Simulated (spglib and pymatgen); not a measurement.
Space group P-1 (No. 2); a = 7.3740 Å, b = 7.5995 Å, c = 9.4419 Å, α = 80.18°, β = 85.26°, γ = 72.06°

```
atom  site  symmetry       x       y       z
----  ----  --------  ------  ------  ------
Er      2i         1  0.7702  0.3377  0.3276
H       2i         1  0.6711  0.4186  0.0269
H       2i         1  0.6899  0.2022  0.0535
H       2i         1  0.0178  0.0680  0.6317
H       2i         1  0.1927  0.0448  0.7325
I       2i         1  0.5975  0.1631  0.7001
I       2i         1  0.2358  0.3994  0.3656
I       2i         1  0.1677  0.2613  0.9809
O       2i         1  0.2139  0.7819  0.4278
O       2i         1  0.5028  0.5916  0.2687
O       2i         1  0.2548  0.9268  0.1440
O       2i         1  0.1967  0.4237  0.5575
O       2i         1  0.4800  0.2389  0.3839
O       2i         1  0.1045  0.2304  0.3615
O       2i         1  0.0772  0.4754  0.8467
O       2i         1  0.3399  0.3305  0.0681
O       2i         1  0.3174  0.1097  0.8550
O       2i         1  0.7295  0.2984  0.0888
O       2i         1  0.8645  0.0211  0.3246
```

Which reflections appear in the electron diffraction pattern down [110]?

one of each Friedel pair, out to 0.50 1/Å (kinematic intensities, thin crystal, no double diffraction; above 0.5 % of the strongest):

```
hkl      g (1/Å)  d (Å)  I (%)
-------  -------  -----  -----
001        0.108  9.299    4.3
002        0.215  4.649    3.1
1 -1 0     0.228  4.390    1.9
1 -1 -1    0.245  4.088    1.9
1 -1 1     0.259  3.861     25
1 -1 -2    0.301  3.317     60
003        0.323  3.100    100
1 -1 2     0.325  3.081    4.0
1 -1 -3    0.381  2.625    4.4
1 -1 3     0.408  2.448    0.9
004        0.430  2.325    7.0
2 -2 0     0.456  2.195    5.9
2 -2 -1    0.460  2.173    5.4
2 -2 1     0.476  2.102     22
2 -2 -2    0.489  2.044    2.5
1 -1 4     0.501  1.994    5.0
```

Structure: Materials Project mp-1194964, relaxed with DFT. By spglib and pymatgen, symprec 0.01 Å.
